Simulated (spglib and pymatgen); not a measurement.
```yaml
crystal:
  lattice:
    - [0.00000, 5.83523, 5.83523]
    - [5.83523, 0.00000, 5.83523]
    - [5.83523, 5.83523, 0.00000]
  atoms:
    - { symbol: Cs, position: [0.75000, 0.75000, 0.75000] }
    - { symbol: Cs, position: [0.25000, 0.25000, 0.25000] }
    - { symbol: Na, position: [0.50000, 0.50000, 0.50000] }
    - { symbol: Nd, position: [0.00000, 0.00000, 0.00000] }
    - { symbol: Br, position: [0.75247, 0.24753, 0.24753] }
    - { symbol: Br, position: [0.24753, 0.75247, 0.75247] }
    - { symbol: Br, position: [0.24753, 0.75247, 0.24753] }
    - { symbol: Br, position: [0.75247, 0.24753, 0.75247] }
    - { symbol: Br, position: [0.24753, 0.24753, 0.75247] }
    - { symbol: Br, position: [0.75247, 0.75247, 0.24753] }
```

Problem. Convert this structure to an XYZ file.

Solution. 
```xyz
10
Lattice="0.0000 5.8352 5.8352 5.8352 0.0000 5.8352 5.8352 5.8352 0.0000" Properties=species:S:1:pos:R:3 pbc="T T T"
Cs     8.7528     8.7528     8.7528
Cs     2.9176     2.9176     2.9176
Na     5.8352     5.8352     5.8352
Nd     0.0000     0.0000     0.0000
Br     2.8888     5.8352     5.8352
Br     8.7817     5.8352     5.8352
Br     5.8352     2.8888     5.8352
Br     5.8352     8.7817     5.8352
Br     5.8352     5.8352     2.8888
Br     5.8352     5.8352     8.7817
```

Coordinates from mp-1112145 of the Materials Project (computed, not measured). Analysis: spglib and pymatgen, 0.01 Å.
